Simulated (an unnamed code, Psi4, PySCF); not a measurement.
C3H8O, charge +1, doublet, at a GFN2-xTB geometry (a state made from the parent by changing its charge; the spin is typed, not shown lowest). Base run: R2SCAN/def2-SVP (PySCF).

The PySCF input:
```python
from pyscf import gto, scf, dft

mol = gto.M(
    atom='''
C    -1.11686068    0.91448982   -0.18267305
C    -0.00600462   -0.10553909   -0.23022074
C     1.42178445    0.38014405    0.02525684
O    -0.23004934   -1.29325109    0.38519967
H    -0.85733112    1.80854267   -0.74313154
H    -1.30269267    1.20090080    0.85824662
H    -2.06150487    0.52287621   -0.56590955
H     0.10248991   -0.34324818   -1.33571515
H     1.48797609    0.65481127    1.08373012
H     2.15372029   -0.41439145   -0.12331973
H     1.67146351    1.23495232   -0.59517657
H    -1.14724139   -1.45300350    0.66550005
''',
    basis='def2-svp',
    charge=1,
    spin=1,
    verbose=4,
)

mf = dft.UKS(mol)
mf.xc = 'r2scan'
mf.kernel()
```

The same geometry, method and basis name were run in the unnamed code and Psi4 and PySCF, at each program's defaults and at the settings that a row names. The base is PySCF at its defaults. Differences at the defaults can come from grids, fitting, cores and function types together.

| code and settings | ΔE vs base (µEh) | basis functions | E (Eh) | SCF cycles | outcome |
|---|---|---|---|---|---|
| PySCF, defaults (exact integrals, its default grid, spherical functions) | 0.0 | 96 | -193.73862 | 12 | converged |
| Psi4, defaults (density fitting with its default set, its default grid, spherical functions) | -126 | 96 | -193.73874 | 11 | converged |
| unnamed code, defaults (factorised integrals, its default grid, spherical functions) | -12.0 | 96 | -193.73863 | - | converged |
| PySCF, density fitting with def2-universal-jkfit | -96.7 | 96 | -193.73871 | 12 | converged |
| PySCF, fine grid | -19.7 | 96 | -193.73864 | 12 | converged |
| Psi4, exact integrals, spherical functions, fine grid | - | 96 | - | - | cut at the time limit |
| unnamed code, high accuracy | -10.9 | 96 | -193.73863 | - | converged |

Open shells are given as the SCF converged; they aren't shown to be the lowest states, and a large step between rows can be another state.
